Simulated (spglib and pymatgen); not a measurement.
Space group Pnma (No. 62); a = 10.0917 Å, b = 3.4310 Å, c = 11.7880 Å, α = β = γ = 90.00°

```json
[
 {"atom": "Sr", "site": "4c", "symmetry": ".m.", "x": "0.2454", "y": "0.2500", "z": "0.6520"},
 {"atom": "Tl", "site": "4c", "symmetry": ".m.", "x": "0.0800", "y": "0.2500", "z": "0.3922"},
 {"atom": "Tl", "site": "4c", "symmetry": ".m.", "x": "0.0756", "y": "0.2500", "z": "0.8904"},
 {"atom": "O", "site": "4c", "symmetry": ".m.", "x": "0.0869", "y": "0.2500", "z": "0.0742"},
 {"atom": "O", "site": "4c", "symmetry": ".m.", "x": "0.0208", "y": "0.7500", "z": "0.2794"},
 {"atom": "O", "site": "4c", "symmetry": ".m.", "x": "0.3751", "y": "0.2500", "z": "0.0239"},
 {"atom": "O", "site": "4c", "symmetry": ".m.", "x": "0.2897", "y": "0.2500", "z": "0.3210"}
]
```

Expand the sites to the full conventional cell.

28 atoms, in fractional coordinates:

```
atom       x       y       z
----  ------  ------  ------
Sr    0.2454  0.2500  0.6520
Sr    0.2546  0.7500  0.1520
Sr    0.7454  0.2500  0.8480
Sr    0.7546  0.7500  0.3480
Tl    0.0800  0.2500  0.3922
Tl    0.4200  0.7500  0.8922
Tl    0.5800  0.2500  0.1078
Tl    0.9200  0.7500  0.6078
Tl    0.0756  0.2500  0.8904
Tl    0.4244  0.7500  0.3904
Tl    0.5756  0.2500  0.6096
Tl    0.9244  0.7500  0.1096
O     0.0869  0.2500  0.0742
O     0.4131  0.7500  0.5742
O     0.5869  0.2500  0.4258
O     0.9131  0.7500  0.9258
O     0.0208  0.7500  0.2794
O     0.4792  0.2500  0.7794
O     0.5208  0.7500  0.2206
O     0.9792  0.2500  0.7206
O     0.1249  0.7500  0.5239
O     0.3751  0.2500  0.0239
O     0.6249  0.7500  0.9761
O     0.8751  0.2500  0.4761
O     0.2103  0.7500  0.8210
O     0.2897  0.2500  0.3210
O     0.7103  0.7500  0.6790
O     0.7897  0.2500  0.1790
```

The structure is the DFT-relaxed one (GGA, GGA+U or r2SCAN) of Materials Project entry mp-4655. By spglib and pymatgen, symprec 0.01 Å.
